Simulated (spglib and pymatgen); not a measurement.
Film: CeAl4Si2Ir, P4/mmm (No. 123), a = b = 4.2641 Å, c = 7.9153 Å, α = β = γ = 90.00°.

Substrate: GaAs, F-43m (No. 216), a = b = c = 5.7502 Å, α = β = γ = 90.00°; face (110).

Find a small coincidence cell for low-index faces of CeAl4Si2Ir on GaAs (110), and its misfit.

One answer among several that fit: lattice matching after Zur and McGill, cells up to 250 Å², about 3 % in length and 1 % in angle, strain as put on the film; geometry alone, chemistry at the interface ignored.

```json
[
 {"film face": "(001)", "film meshes": "none", "substrate meshes": "–", "area (Å²)": "–", "side 1 (Å)": "–", "side 2 (Å)": "–", "angle (°)": "–", "strain 1 (%)": "–", "strain 2 (%)": "–"},
 {"film face": "(100)", "film meshes": "4", "substrate meshes": "6", "area (Å²)": "140.3", "side 1 (Å)": "8.13", "side 2 (Å)": "17.25", "angle (°)": "90.0", "strain 1 (%)": "+2.7", "strain 2 (%)": "+1.1"},
 {"film face": "(110)", "film meshes": "none", "substrate meshes": "–", "area (Å²)": "–", "side 1 (Å)": "–", "side 2 (Å)": "–", "angle (°)": "–", "strain 1 (%)": "–", "strain 2 (%)": "–"},
 {"film face": "(101)", "film meshes": "none", "substrate meshes": "–", "area (Å²)": "–", "side 1 (Å)": "–", "side 2 (Å)": "–", "angle (°)": "–", "strain 1 (%)": "–", "strain 2 (%)": "–"}
]
```

GaAs: Coordinates from mp-2534 of the Materials Project (computed, not measured).

Coordinates from mp-1078427 of the Materials Project (computed, not measured). By spglib and pymatgen, symprec 0.01 Å.
